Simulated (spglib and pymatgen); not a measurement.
## MoCl$_{2}$: one structure

Space group Cmce (No. 64); a = 14.641 Å, b = 11.412 Å, c = 11.384 Å, α = β = γ = 90.00°

| atom | site | symmetry | x | y | z |
|---|---|---|---|---|---|
| Mo | 8d | 2.. | 0.1259 | 0.0000 | 0.0000 |
| Mo | 8f | m.. | 0.0000 | 0.1461 | 0.0674 |
| Mo | 8f | m.. | 0.0000 | 0.4327 | 0.3536 |
| Cl | 16g | 1 | 0.1192 | 0.0759 | 0.2051 |
| Cl | 16g | 1 | 0.3806 | 0.2955 | 0.0761 |
| Cl | 8f | m.. | 0.0000 | 0.3513 | 0.1482 |
| Cl | 8d | 2.. | 0.2884 | 0.0000 | 0.0000 |

**Question.** Which lines does a powder of this crystal give with Cu Kα radiation (λ = 1.54184 Å)?

**Answer.** Simulated powder pattern, Cu Kα, λ = 1.54184 Å (kinematic, ideal powder, no thermal factors, no anomalous dispersion; the 30 strongest lines at most, above 1 %, up to 2θ = 90°):

```csv
2θ (°),d (Å),I/Imax (%),hkl
12.09,7.321,36,(200)
12.54,7.061,100,(111)
15.53,5.706,9.7,(020)
15.57,5.692,9.6,(002)
25.23,3.530,2.9,(222)
25.27,3.524,3.2,(312)
30.05,2.974,2.7,(421)
33.72,2.658,3.4,(240)
33.77,2.654,2.6,(332)
33.79,2.653,3.4,(204)
37.42,2.403,4.0,(314)
37.61,2.392,3.2,(423)
38.24,2.354,2.9,(333)
40.07,2.250,3.6,(440)
40.14,2.247,3.6,(404)
40.88,2.208,4.7,(441)
43.15,2.097,4.1,(152)
43.23,2.093,3.3,(442)
43.28,2.091,3.3,(424)
44.60,2.032,4.2,(225)
44.76,2.025,5.8,(711)
45.13,2.009,2.9,(514)
45.84,1.980,3.3,(533)
46.75,1.943,4.1,(352)
49.80,1.831,3.5,(425)
49.82,1.830,5.2,(800)+(641)
50.60,1.804,2.6,(062)
50.71,1.800,2.6,(026)
53.38,1.716,2.8,(552)
62.31,1.490,2.5,(173)
```

Structure: Materials Project mp-620029, relaxed with DFT. By spglib and pymatgen, symprec 0.01 Å.
